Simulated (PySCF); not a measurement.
trifluoroiodomethane (CF3I), SMILES FC(I)(F)F. Geometry: PBE-D3(BJ)/def2-SVP. The def2 effective core potentials stand for the cores of I; spin–orbit coupling is left out.

Computed equilibrium geometry at PBE-D3(BJ)/def2-SVP (PySCF confirms it by a frequency run) as bond lengths and angles, and its point group:
point group C3v.
Atoms: F1 C2 F3 F4 I5. Bonded distances (Å): F1–C2 1.334, C2–F3 1.334, C2–F4 1.334, C2–I5 2.197. Angles (°): F1–C2–F3 109.1, F1–C2–F4 109.1, F1–C2–I5 109.9, F3–C2–F4 109.1, F3–C2–I5 109.9, F4–C2–I5 109.9.
Charge 0, spin multiplicity 1.
